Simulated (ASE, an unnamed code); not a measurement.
One thermal frame of composition BeF2, cell Be24F48, prepared by a fast melt-quench [in the CHGNet run: no diffusion was seen (a glass or a viscous melt); mean temperature 579 K (target 550 K); density 1.85 g/cm³], 550 K, computed in the unnamed code (plane waves, PAW) at several levels on the same positions and k-sampling (Γ only); no spin polarisation or spin-orbit coupling.

Warnings of the HSE06 run: stress exchange threshold loose, stress scf threshold loose. Warnings of the PBE0 run: stress exchange threshold loose, stress scf threshold loose. 

The frame comes from MD with CHGNet (ASE). The base level is PBE (cutoff 420 eV), whose static pressure on this k-sampling is -0.2 GPa. On the run's last frame a denser k-mesh moved the forces by 0.001 eV/Å rms, the static pressure by -0.01 GPa and the free energy by 0 meV/atom, which is about how far such values are converged. That check is the base level's; hybrids converge more slowly with the size of the cell. Differences between levels on one k-sampling err less than the absolute values. Cutoffs of the other levels: 500 eV for r2SCAN, the files' default (420 eV for most) otherwise. Volume per atom 14.04 Å³.

```tsv
level	static pressure less the base's (GPa)	rms force change from the base (eV/Å)	gap at the supercell's Γ (eV)	cost
PBE	0	0	4.87	(base)
r2SCAN	[?]	[?]	[?]	very roughly 50 core-seconds
HSE06	[?]	[?]	[?]	roughly 3 core-minutes
PBEsol	[?]	[?]	[?]	very roughly 11 core-seconds
LDA	[?]	[?]	[?]	very roughly 10 core-seconds
PBE0	[?]	[?]	[?]	roughly 4 core-minutes
```

Q: Some entries are withheld; supply them.

A: 
- r2SCAN, static pressure less the base's (GPa): -2.6
- r2SCAN, rms force change from the base (eV/Å): 0.11
- r2SCAN, gap at the supercell's Γ (eV): 5.63
- HSE06, static pressure less the base's (GPa): -2.4
- HSE06, rms force change from the base (eV/Å): 0.13
- HSE06, gap at the supercell's Γ (eV): 6.92
- PBEsol, static pressure less the base's (GPa): -1.7
- PBEsol, rms force change from the base (eV/Å): 0.07
- PBEsol, gap at the supercell's Γ (eV): 4.89
- LDA, static pressure less the base's (GPa): -4.8
- LDA, rms force change from the base (eV/Å): 0.18
- LDA, gap at the supercell's Γ (eV): 4.72
- PBE0, static pressure less the base's (GPa): -2.4
- PBE0, rms force change from the base (eV/Å): 0.13
- PBE0, gap at the supercell's Γ (eV): 7.70

The unnamed code is a quantum-chemistry and plane-wave program.
